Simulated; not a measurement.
Run on Mg3Sb2 (P3m1, 5 atoms in the cell): relaxation of the atoms.

Computed with LDA (PW92), default PAW files made with PBE (plane waves).

The change in words: one atom moved by 0.15 angstrom; relax: default → atoms; relax.f_tol: default → 0.001 eV/Å. Reference geometry:
```
CELL_PARAMETERS angstrom
      2.27316    -3.93723     0.00000
      2.27316     3.93723     0.00000
      0.00000     0.00000     7.20831
ATOMIC_POSITIONS crystal
  Mg 0.00000 0.00000 0.00000
  Mg 0.33333 0.66667 0.63400
  Mg 0.66667 0.33333 0.36600
  Sb 0.33333 0.66667 0.22800
  Sb 0.66667 0.33333 0.77200
```

Reference input (self-consistent single point, DFT, LDA (PW92), plane waves, default PAW files made with PBE): basis.ecutwfc = 420 eV; kpoints.mp_grid.grid = 6 6 4; hamiltonian.xc = lda; hamiltonian.pseudopotentials = {kind: paw} (the program's default PAW files); scf.occupations.method = fermi_dirac; scf.occupations.width = 0.02 eV. This run's input differs from it in these lines:

Input for the program:
```diff
@@ -7,7 +7,7 @@
   atoms:
-    - { symbol: Mg, position: [0.00000000, 0.00000000, 0.00000000] }
-    - { symbol: Mg, position: [0.33333333, 0.66666667, 0.63400000] }
-    - { symbol: Mg, position: [0.66666667, 0.33333333, 0.36600000] }
-    - { symbol: Sb, position: [0.33333333, 0.66666667, 0.22800000] }
-    - { symbol: Sb, position: [0.66666667, 0.33333333, 0.77200000] }
+    - { symbol: Mg, position: [0.00000000, 0.00000000, 0.02080900] }
+    - { symbol: Mg, position: [0.33333300, 0.66666700, 0.63400000] }
+    - { symbol: Mg, position: [0.66666700, 0.33333300, 0.36600000] }
+    - { symbol: Sb, position: [0.33333300, 0.66666700, 0.22800000] }
+    - { symbol: Sb, position: [0.66666700, 0.33333300, 0.77200000] }
 basis:
@@ -21,2 +21,4 @@
   occupations: { method: fermi_dirac, width: 0.02 eV }
+relax:
+  f_tol: 0.001
 output:
```

Output (repeated stretches shortened):

```
   [... SCF lines of the steps left out ...]
relax step   1: F+E_penalty+E_count = -18378.41409507 eV  Δ(F+E_penalty+E_count) = +0.000e0 eV  max|allowed force component| = 4.021e-1 eV/Å  Δτ_max = 0.0000 Å  (6 SCF iters, dr2 threshold 1.00e-7 eV, accepted)
relax step   2: F+E_penalty+E_count = -18378.43581195 eV  Δ(F+E_penalty+E_count) = -2.172e-2 eV  max|allowed force component| = 1.880e-1 eV/Å  Δτ_max = 0.1242 Å  (5 SCF iters, dr2 threshold 1.01e-5 eV, accepted)
relax step   3: F+E_penalty+E_count = -18378.44482718 eV  Δ(F+E_penalty+E_count) = -9.015e-3 eV  max|allowed force component| = 3.919e-2 eV/Å  Δτ_max = 0.0451 Å  (4 SCF iters, dr2 threshold 2.21e-6 eV, accepted)
relax step   4: F+E_penalty+E_count = -18378.44516988 eV  Δ(F+E_penalty+E_count) = -3.427e-4 eV  max|allowed force component| = 5.411e-3 eV/Å  Δτ_max = 0.0084 Å  (4 SCF iters, dr2 threshold 9.60e-8 eV, accepted)
relax step   5: F+E_penalty+E_count = -18378.44518025 eV  Δ(F+E_penalty+E_count) = -1.038e-5 eV  max|allowed force component| = 3.381e-4 eV/Å  Δτ_max = 0.0014 Å  (4 SCF iters, dr2 threshold 1.83e-9 eV, accepted)
relax step   6: F+E_penalty+E_count = -18378.44518025 eV  Δ(F+E_penalty+E_count) = -8.367e-11 eV  max|allowed force component| = 3.420e-4 eV/Å  Δτ_max = 0.0000 Å  (2 SCF iters, accepted)
the relaxation is at rest under the 6 symmetry operations that the run kept from its start: a minimum is not shown …
Stability not checked: this state was not tested for a lower state beside it, because too few of the mixer's solves of this state at the end of the SCF gave a …
Free energy (F): -18378.445180 eV
Internal energy: -18378.445161 eV  (E = F + TS)
E sigma→0 (E₀):  -18378.445171 eV
Entropy (-TS):   -0.000019 eV (-0.004 meV/atom)
Fermi energy:    7.348044 eV
--- Forces (eV/Å), atoms counted from 1 ---
  atom   1  Mg    -0.00000000    -0.00000000    -0.00001753
   [... lines left out ...]
    - { symbol: Mg, position: [0.33333333333333326, 0.6666666666666666, 0.6369248782701412] }
    - { symbol: Mg, position: [0.6666666666666666, 0.33333333333333326, 0.37139783756416533] }
    - { symbol: Sb, position: [0.33333333333333326, 0.6666666666666666, 0.23065421479117415] }
    - { symbol: Sb, position: [0.6666666666666666, 0.33333333333333326, 0.7776696114480514] }
```

The run converged. 

Summary of the result:
Free energy E − TS (on the zero of these files): -18378.4452 eV
Gap on the k-point mesh: 0.23 eV
Pressure: -1.51 GPa
Relaxation steps: 6

The starting cell has typed, rounded lattice constants, without a prior relaxation at this level. Its lattice was rescaled by up to half a per cent. For this run, on top of that: one atom moved by 0.15 angstrom. Spin-orbit coupling is off. The relaxation keeps the symmetry of its start, so its end need not be a minimum. The program's pressure includes its estimate of the finite-basis (Pulay) stress.

Cost on one core of a shared machine: roughly 40 s.
